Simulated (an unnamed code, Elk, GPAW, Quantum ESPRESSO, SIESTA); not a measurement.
**One structure in several programs: Y3GaC (P1, 5 atoms in the cell)**

Self-consistent single point, at a second geometry (lattice scaled by 0.98). First geometry:

```yaml
crystal:
  lattice:
    - [4.85429, 0.00000, 0.00000]
    - [0.00000, 4.85429, 0.00000]
    - [0.00000, 0.00000, 4.85429]
  atoms:
    - { symbol: Y, position: [0.50274, 0.00490, 0.49790] }
    - { symbol: Y, position: [0.98793, 0.48695, 0.48296] }
    - { symbol: Y, position: [0.49018, 0.51119, 0.99432] }
    - { symbol: Ga, position: [0.00719, 0.98888, 0.01036] }
    - { symbol: C, position: [0.51197, 0.50809, 0.51446] }
```

Shared settings, as the unnamed code writes them: kpoints.mp_grid.grid = 4 4 4; scf.occupations.method = fermi_dirac; scf.occupations.width = 0.1 eV. Potentials and cutoffs stand in the table.

| code | model | ΔF from the first geometry (meV/atom) | pressure (GPa) | largest force (eV/Å) | cutoff |
|---|---|---|---|---|---|
| GPAW | PBEsol, GPAW PAW datasets PBEsol (made by gpaw-setup) | 1.3 | – | 0.956 | 950 eV |
| Quantum ESPRESSO | PBEsol, GBRV 1.5 ultrasoft (PBESOL) pseudopotentials | 2.0 | 2.77 | 0.963 | 50 Ry |
| Elk | PBEsol, all-electron FP-LAPW, Elk's shipped species files, APW+lo basis with extra local orbitals | 4.6 | – | – | rgkmax 7.5 |
| SIESTA | GGA PBEsol, numerical atomic orbitals DZP, PseudoDojo PBEsol standard norm-conserving potentials (rewritten from UPF to PSML) | 8.3 | 3.73 | 1.036 | grid 350 Ry |
| unnamed code | PBEsol, PAW files made with PBE | 2.0 | 2.82 | 0.962 | 420 eV |

Size of the force on each atom (eV/Å): Sizes of forces hide their directions.

| code | Y1 | Y2 | Y3 | Ga4 | C5 |
|---|---|---|---|---|---|
| GPAW | 0.311 | 0.956 | 0.329 | 0.219 | 0.791 |
| Quantum ESPRESSO | 0.310 | 0.963 | 0.336 | 0.216 | 0.798 |
| SIESTA | 0.296 | 1.036 | 0.386 | 0.199 | 0.884 |
| unnamed code | 0.310 | 0.962 | 0.336 | 0.216 | 0.798 |

A dash marks a value that a program does not give, or that is left out as unsure.

The spread over the programs that give each value: ΔF from the first geometry within 7.0 meV/atom; pressure within 0.96 GPa; largest force within 0.080 eV/Å.

SIESTA uses small atom-centred bases, whose incompleteness enters pressures, forces and empty levels differently from a plane-wave cutoff. Elk treats all electrons, but the usual bases taken here (sphere radii, linearisation, local orbitals, empty states) were not tested for convergence, so the values are no reference for the others. The unnamed code's pressure is given at a fixed set of plane waves, as the other plane-wave codes print theirs; with its correction for the finite basis it is 2.85 GPa. The pressure of GPAW is left out: its cutoff lies under the one at which its stress was checked. In the force vectors, SIESTA (by 0.089) lies more than 0.08 eV/Å from the median of the plane-wave programs.

The starting cell comes from a database of computed structures (which also holds hypothetical and non-ambient phases and stackings), without a prior relaxation at this level. Its atoms were displaced at random from the sites of space group no. 221. For this run, on top of that: lattice scaled by 0.98.

Left out of this page: CP2K (unsound by tests on forces, stress, charge or solver warnings).

Keys are those of the unnamed code.
